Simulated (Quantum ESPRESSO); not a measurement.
# KNaICl: field gradients at the nuclei

```
CELL_PARAMETERS angstrom
      4.51040     0.00000     0.00000
      0.00000     4.51040     0.00000
      0.00000     0.00000     6.81906
ATOMIC_POSITIONS crystal
  K  0.50000 0.50000 0.50000
  Na 0.00000 0.00000 0.00000
  I  0.50000 0.50000 0.00000
  Cl 0.00000 0.00000 0.50000
```
Geometry: a computed entry of the Materials Project; it was not checked against measured cells. It is KNaICl in P4/mmm; whether this form has been observed was not checked. Stability against distortions was not tested.

Computed: field gradients by a PBE PAW density (pw.x of a modified build of Quantum ESPRESSO, JTH datasets) with the all-electron reconstruction of Petrilli and co-workers, 30 Ha, k-mesh 5×5×4 through Γ.

```json
[
 {"site": "K (atom 1)", "site symmetry": "4/mmm", "Vzz (10²¹ V/m²)": "0.63", "η_Q": "0.00", "∣C_Q∣ (MHz)": "0.89 (³⁹K)"},
 {"site": "Na (atom 2)", "site symmetry": "4/mmm", "Vzz (10²¹ V/m²)": "0.58", "η_Q": "0.00", "∣C_Q∣ (MHz)": "1.47 (²³Na)"},
 {"site": "I (atom 3)", "site symmetry": "4/mmm", "Vzz (10²¹ V/m²)": "-8.31", "η_Q": "0.00", "∣C_Q∣ (MHz)": "140 (¹²⁷I)"},
 {"site": "Cl (atom 4)", "site symmetry": "4/mmm", "Vzz (10²¹ V/m²)": "1.57", "η_Q": "0.00", "∣C_Q∣ (MHz)": "3.11 (³⁵Cl)"}
]
```

Quadrupole moments taken as inputs (sizes, barn, from the tables of PySCF and pymatgen): ³⁹K 0.0585, ²³Na 0.104, ¹²⁷I 0.696, ³⁵Cl 0.0817.

Principal values are ordered |Vxx| ≤ |Vyy| ≤ |Vzz|, η = (Vxx − Vyy)/Vzz, and C_Q = eQVzz/h is given by its size. Cores are frozen. Against all-electron runs on small test molecules, this scheme's |Vzz| missed by +10 % on K, −3 to −9 % on Cl. Na, I had no test against all-electron runs. Spin–orbit coupling is left out, a limit on I. Static lattice: thermal averaging is not included.
